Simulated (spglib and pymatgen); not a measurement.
This cell was written in a non-standard basis with a shifted origin.

```yaml
crystal:
  lattice:
    - [-5.52329, -0.17447, -6.20417]
    - [2.18348, -3.85660, -1.83540]
    - [1.19107, -0.25384, 8.21863]
  atoms:
    - { symbol: K, position: [0.15580, 0.04761, 0.77268] }
    - { symbol: K, position: [0.65580, 0.54761, 0.77268] }
```

Problem. Determine the space group and list the independent atoms.

Solution. Cubic, point group m-3m, Pearson symbol cF4, fcc (Cu type) structure; the primitive cell holds 1 atom. Sites, in one of the equivalent choices of origin:

Space group Fm-3m (No. 225); a = 6.784 Å, b = 6.784 Å, c = 6.784 Å, α = 90.00°, β = 90.00°, γ = 90.00°

```tsv
atom	site	symmetry	x	y	z
K	4a	m-3m	0.0000	0.0000	0.0000
```

Coordinates from mp-10157 of the Materials Project (computed, not measured). Worked out with spglib and pymatgen to 0.01 Å.
